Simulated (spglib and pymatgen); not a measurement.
Space group Pm-3m (No. 221); a = 3.274 Å, b = 3.274 Å, c = 3.274 Å, α = 90.00°, β = 90.00°, γ = 90.00°

| atom | site | symmetry | x | y | z |
|---|---|---|---|---|---|
| Mg | 1b | m-3m | 0.5000 | 0.5000 | 0.5000 |
| Au | 1a | m-3m | 0.0000 | 0.0000 | 0.0000 |

Q: What layers does a cut along (211) meet, and what is the surface unit cell?

A: Surface mesh 4.629 Å × 5.670 Å, angle 90.0°, area 26.25 Å². The stacking repeats (up to a lateral shift) every 1.336 Å. Layers (atoms within 0.1 Å grouped), per mesh:

| layer | height (Å) | atoms | gap to next (Å) |
|---|---|---|---|
| 1 | 0.00 | Au Mg | 1.34 |

Structure: Materials Project mp-437, relaxed with DFT. By spglib and pymatgen, symprec 0.01 Å.
